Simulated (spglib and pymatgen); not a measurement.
## HfCuSi structure problem

```
CELL_PARAMETERS angstrom
      6.41340     0.00000     0.00000
      0.00000     3.86985     0.00000
      0.00000     0.00000     7.21642
ATOMIC_POSITIONS crystal
  Hf 0.50956 0.25000 0.69196
  Hf 0.49044 0.75000 0.30804
  Hf 0.99044 0.75000 0.19196
  Hf 0.00956 0.25000 0.80804
  Si 0.27984 0.25000 0.10093
  Si 0.72016 0.75000 0.89907
  Si 0.22016 0.75000 0.60093
  Si 0.77984 0.25000 0.39907
  Cu 0.83083 0.75000 0.57781
  Cu 0.16917 0.25000 0.42219
  Cu 0.66917 0.25000 0.07781
  Cu 0.33083 0.75000 0.92219
```

### Question
Give the reciprocal lattice vectors (with 2π) and the volume of the Brillouin zone.

### Answer
rows in 1/Å:
```
0.9797  0.0000  0.0000
0.0000  1.6236  0.0000
0.0000  0.0000  0.8707
```

Zone volume 1.385 Å⁻³.

### Question
How many irreducible k-points remain of a Γ-centred 8×12×6 mesh, with time reversal?

### Answer
140 of 576.

Coordinates from mp-22489 of the Materials Project (computed, not measured). By spglib and pymatgen, symprec 0.01 Å.
